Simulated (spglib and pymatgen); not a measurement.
A powder of Cs₂KMoCl₆ is cubic.

Simulated powder pattern, Mo Kα, λ = 0.71073 Å (kinematic, ideal powder, no thermal factors, no anomalous dispersion; the 18 strongest lines at most, above 1 %, up to 2θ = 45°):

```csv
2θ (°),I/Imax (%)
6.42,16
10.49,100
12.86,40
14.86,69
18.22,46
21.07,49
23.59,28
24.76,15
25.88,17
28.00,31
29.97,7.7
31.84,14
33.61,20
35.30,8.6
36.93,14
38.49,17
41.47,11
44.29,8.6
```

Index the lines and give the lattice centring and cell parameters.

Centring F, a = 10.9941 Å, b = 10.9941 Å, c = 10.9941 Å, α = 90.00°, β = 90.00°, γ = 90.00°. Lines: 6.42° (111), 10.49° (220), 12.86° (222), 14.86° (400), 18.22° (422), 21.07° (440), 23.59° (620), 24.76° (622), 25.88° (444), 28.00° (642), 29.97° (800), 31.84° (822)+(660), 33.61° (840), 35.30° (664), 36.93° (844), 38.49° (862)+(10 2 0), 41.47° (10 4 2), 44.29° (10 6 0)+(866). The structure behind the pattern has space group Fm-3m (No. 225); the lines alone need not fix it.

Structure: Materials Project mp-1111876, relaxed with DFT. (spglib and pymatgen; tolerance 0.01 Å.)
